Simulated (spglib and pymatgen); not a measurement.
```cif
data_Ba3F18Rh3
_chemical_formula_sum 'Ba3 Rh3 F18'
_space_group_name_H-M_alt 'R-3m :H'
_space_group_IT_number 166
_space_group_name_Hall '-R 3 2"'
_cell_length_a 7.46766
_cell_length_b 7.46766
_cell_length_c 7.20274
_cell_angle_alpha 90.000
_cell_angle_beta 90.000
_cell_angle_gamma 120.000
loop_
_atom_site_label
_atom_site_type_symbol
_atom_site_symmetry_multiplicity
_atom_site_Wyckoff_symbol
_atom_site_fract_x
_atom_site_fract_y
_atom_site_fract_z
_atom_site_occupancy
Ba1 Ba 3 b 0.00000 0.00000 0.50000 1
Rh1 Rh 3 a 0.00000 0.00000 0.00000 1
F1 F 18 h 0.11806 0.23612 0.16148 1
```

Question: Compute the powder pattern for Mo Kα radiation (λ = 0.71073 Å).

Answer: Simulated powder pattern, Mo Kα, λ = 0.71073 Å (kinematic, ideal powder, no thermal factors, no anomalous dispersion; the 30 strongest lines at most, above 1 %, up to 2θ = 45°):

| 2θ (°) | d (Å) | I/Imax (%) | hkl |
|---|---|---|---|
| 10.92 | 3.734 | 100 | (1 1 -2 0) |
| 12.97 | 3.146 | 62 | (0 1 -1 2) |
| 16.99 | 2.406 | 22 | (2 0 -2 2) |
| 17.02 | 2.401 | 4.2 | (0003) |
| 17.66 | 2.315 | 9.9 | (2 1 -3 1) |
| 18.98 | 2.156 | 15 | (3 0 -3 0) |
| 20.24 | 2.023 | 71 | (1 2 -3 2) |
| 21.95 | 1.867 | 20 | (2 2 -4 0) |
| 23.64 | 1.735 | 11 | (1 0 -1 4) |
| 25.57 | 1.606 | 16 | (3 1 -4 2) |
| 26.11 | 1.573 | 7.8 | (0 2 -2 4) |
| 27.88 | 1.475 | 11 | (0 4 -4 2) |
| 28.38 | 1.450 | 25 | (2 1 -3 4) |
| 29.17 | 1.411 | 15 | (4 1 -5 0) |
| 30.03 | 1.372 | 11 | (2 3 -5 2) |
| 32.48 | 1.271 | 8.3 | (1 3 -4 4) |
| 33.18 | 1.245 | 9.1 | (3 3 -6 0) |
| 33.95 | 1.217 | 7.6 | (5 0 -5 2) |
| 34.36 | 1.203 | 5.8 | (4 0 -4 4) |
| 35.76 | 1.157 | 7.0 | (4 2 -6 2) |
| 36.16 | 1.145 | 5.5 | (3 2 -5 4) |
| 36.23 | 1.143 | 7.1 | (1 1 -2 6) |
| 37.50 | 1.105 | 5.0 | (1 5 -6 2) |
| 39.54 | 1.051 | 4.4 | (0 5 -5 4) |
| 39.61 | 1.049 | 3.9 | (3 0 -3 6)+(0 3 -3 6) |
| 40.14 | 1.036 | 4.7 | (5 2 -7 0) |
| 40.79 | 1.020 | 5.2 | (3 4 -7 2) |
| 41.15 | 1.011 | 4.2 | (2 4 -6 4) |
| 41.21 | 1.010 | 5.4 | (2 2 -4 6) |
| 43.87 | 0.951 | 4.8 | (6 1 -7 2) |

Structure: Materials Project mp-7660, relaxed with DFT. Worked out with spglib and pymatgen to 0.01 Å.
